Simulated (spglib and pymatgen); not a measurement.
Total pair distribution g(r) of the ideal crystal, all pairs weighted alike, broadened by a Gaussian of σ = 0.08 Å:

```
r (Å)  g(r)
-----  ----
2.3    0.00
2.4    0.02
2.5    0.29
2.6    0.88
2.7    1.42
2.8    2.92
2.9    3.56
3.0    4.46
3.1    3.91
3.2    1.68
3.3    0.28
3.4    0.08
3.5    0.35
3.6    0.39
3.7    0.13
3.8    0.18
3.9    0.27
4.0    0.52
4.1    0.60
4.2    0.92
4.3    1.44
4.4    0.73
4.5    0.41
4.6    0.45
4.7    0.23
4.8    0.35
4.9    1.14
5.0    1.68
5.1    1.34
5.2    1.36
5.3    2.43
5.4    2.99
5.5    1.96
5.6    1.05
5.7    0.77
5.8    0.21
5.9    0.17
6.0    0.39
```

Q: To which candidate does the pair distribution belong?
(A) DyGa2, P6/mmm (No. 191), a = b = 4.1657 Å, c = 4.1156 Å, α = β = 90.00°, γ = 120.00°
(B) GaSe, R3m, hexagonal axes (No. 160), a = b = 3.7742 Å, c = 26.1141 Å, α = β = 90.00°, γ = 120.00°
(C) DyGa3, Pm-3m (No. 221), a = b = c = 4.2402 Å, α = β = γ = 90.00°
(D) DyGa3, R-3m, hexagonal axes (No. 166), a = b = 6.1807 Å, c = 27.4250 Å, α = β = 90.00°, γ = 120.00°

A: D, DyGa3, R-3m, hexagonal axes (No. 166), a = b = 6.1807 Å, c = 27.4250 Å, α = β = 90.00°, γ = 120.00°

Other candidates: DyGa2, DFT-relaxed, Materials Project mp-20064; DyGa3, DFT-relaxed, Materials Project mp-570291; GaSe, DFT-relaxed, Materials Project mp-11342.

The structure is the DFT-relaxed one (GGA, GGA+U or r2SCAN) of Materials Project entry mp-1190297. Analysis: spglib and pymatgen, 0.01 Å.
